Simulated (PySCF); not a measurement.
Gas-phase reaction: 5 SnH2Cl2 = 2 SnCl3 + 4 HCl + 3 SnH2

Computed with PySCF and rigid-rotor harmonic-oscillator thermochemistry at 1 bar. † marks an energy on the PBE0/def2-TZVP geometry and frequencies; other levels use their own. MP2 and CCSD(T) freeze the core. Open shells (unrestricted): SnCl3 (multiplicity 2); the rest are closed-shell singlets. Sn: scalar-relativistic def2 core potential, no spin-orbit coupling. SnH2Cl2, SnCl3, SnH2: computed as isolated molecules; such fragments, hydroxides, amides, oligomers or adducts are transient or little studied in the gas. MP2 isn't extrapolated to the basis-set limit. CCSD(T) isn't extrapolated to the basis-set limit.

MP2/def2-SVP† gives ΔH°(298 K) = 737 kJ.

Q: What do PBE0/def2-SVP†, PBE0/def2-TZVP, CCSD(T)/def2-SVP† give?

A: PBE0/def2-SVP†: 694 kJ; PBE0/def2-TZVP: 702 kJ; CCSD(T)/def2-SVP†: 674 kJ. For scale, ΔH°(298 K) is 737 kJ at this level, 726 kJ at ωB97M-V/def2-TZVP†, and runs from 141 to 773 kJ over the 17 levels computed.
